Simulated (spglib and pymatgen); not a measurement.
## Ta5Ga3 in P6₃/mcm

Space group P6₃/mcm (No. 193); a = 7.741 Å, b = 7.741 Å, c = 5.284 Å, α = 90.00°, β = 90.00°, γ = 120.00°

```
atom  site  symmetry       x       y       z
----  ----  --------  ------  ------  ------
Ta      4d       3.2  0.3333  0.6667  0.0000
Ta      6g       m2m  0.2469  0.2469  0.7500
Ga      6g       m2m  0.3943  0.3943  0.2500
```

### Question
How many optical modes are there at Γ, of which symmetry, and which show in IR and Raman spectra?

### Answer
Point group 6/mmm, 16 atoms in the primitive cell, 48 modes. Γ = 2A1g + 3A2g + B1g + 2B2g + 3E1g + 5E2g + 3A2u + 3B1u + 2B2u + 5E1u + 3E2u. Acoustic: A2u + E1u. IR active: 2A2u + 4E1u. Raman active: 2A1g + 3E1g + 5E2g. Silent: 3A2g + B1g + 2B2g + 3B1u + 2B2u + 3E2u. (Labels as in phonopy's character tables, standard setting.)

### Question
Can this crystal be polar, piezoelectric or chiral, and how many independent tensor components has it?

### Answer
Point group: 6/mmm
Centre of inversion: yes
Chiral (Sohncke) group: no
Spontaneous polarisation: forbidden
Dielectric tensor: 2 independent; non-zero ε11, ε22, ε33
Piezoelectric tensor: all zero
Elastic tensor: 5 independent; non-zero C11, C12, C13, C22, C23, C33, C44, C55, C66

(Cartesian frame: a along x, b in the xy plane; Voigt indices.)

Structure: Materials Project mp-30668, relaxed with DFT. By spglib and pymatgen, symprec 0.01 Å.
